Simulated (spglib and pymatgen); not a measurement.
Space group Pm-3m (No. 221); a = 5.456 Å, b = 5.456 Å, c = 5.456 Å, α = 90.00°, β = 90.00°, γ = 90.00°

| atom | site | symmetry | x | y | z |
|---|---|---|---|---|---|
| Li | 8g | .3m | 0.2169 | 0.2169 | 0.2169 |
| Li | 1b | m-3m | 0.5000 | 0.5000 | 0.5000 |
| S | 3c | 4/mm.m | 0.0000 | 0.5000 | 0.5000 |
| N | 1a | m-3m | 0.0000 | 0.0000 | 0.0000 |

In the conventional cell, repeated periodically, the S atom at (0.0000, 0.5000, 0.5000) of the first cell is replaced by Sc; no atom relaxes.

Task: Which space group has the crystal after this change?

Result: Tetragonal, point group 4/mmm (order 16, from 48), Pearson symbol tP13. (No energy is implied.) Sites in one of the equivalent settings:

Space group P4/mmm (No. 123); a = 5.4558 Å, b = 5.4558 Å, c = 5.4558 Å, α = 90.00°, β = 90.00°, γ = 90.00°

| atom | site | symmetry | x | y | z |
|---|---|---|---|---|---|
| Li | 8r | ..m | 0.2169 | 0.2169 | 0.2169 |
| Li | 1d | 4/mmm | 0.5000 | 0.5000 | 0.5000 |
| S | 2e | mmm. | 0.0000 | 0.5000 | 0.5000 |
| Sc | 1c | 4/mmm | 0.5000 | 0.5000 | 0.0000 |
| N | 1a | 4/mmm | 0.0000 | 0.0000 | 0.0000 |

Structure: Materials Project mp-557964, relaxed with DFT. Worked out with spglib and pymatgen to 0.01 Å.
